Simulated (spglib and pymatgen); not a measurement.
Space group P6₃mc (No. 186); a = b = 4.756 Å, c = 7.578 Å, α = β = 90.00°, γ = 120.00°

| atom | site | symmetry | x | y | z |
|---|---|---|---|---|---|
| Yb | 2a | 3m. | 0.0000 | 0.0000 | 0.2577 |
| Zn | 2b | 3m. | 0.3333 | 0.6667 | 0.4415 |
| Pb | 2b | 3m. | 0.3333 | 0.6667 | 0.0419 |

Task: What layers does a cut along (110) meet, and what is the surface unit cell?

Result: Surface mesh 7.578 Å × 8.237 Å, angle 90.0°, area 62.42 Å². The stacking repeats (up to a lateral shift) every 2.378 Å. Layers (atoms within 0.1 Å grouped), per mesh:

```
layer  height (Å)        atoms  gap to next (Å)
-----  ----------  -----------  ---------------
1            0.00  Pb2 Yb2 Zn2             2.38
```

Structure: Materials Project mp-1077097, relaxed with DFT. Analysis: spglib and pymatgen, 0.01 Å.
